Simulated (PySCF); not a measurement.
This triplet is an excited state, 1.33 eV above the relaxed singlet at the level B3LYP-D3(BJ)/def2-TZVP (PySCF).

B3LYP has the VWN-RPA correlation part, as in Gaussian. 

Cartesian coordinates (Å):
```xyz
10

C      1.7291     0.2521    -0.3162
C      1.2864    -0.3270     0.8109
Ge    -0.5789    -0.6098     1.1949
C     -1.8951     0.0045    -0.1751
H      1.0617     0.6030    -1.0948
H      2.7896     0.3943    -0.4958
H      1.9933    -0.6625     1.5615
H     -1.7099    -0.5311    -1.1062
H     -2.9059    -0.2005     0.1691
H     -1.7703     1.0771    -0.3242
```
Charge 0, spin multiplicity 3.

Estimate the total energy, dipole moment and highest occupied spin orbital that B3LYP-D3(BJ)/def2-TZVP in PySCF returns for this input.


| Property | Result |
|---|---|
| total energy | -2194.9395 Ha |
| dipole moment | 0.71 D |
| highest occupied spin orbital | -4.37 eV |
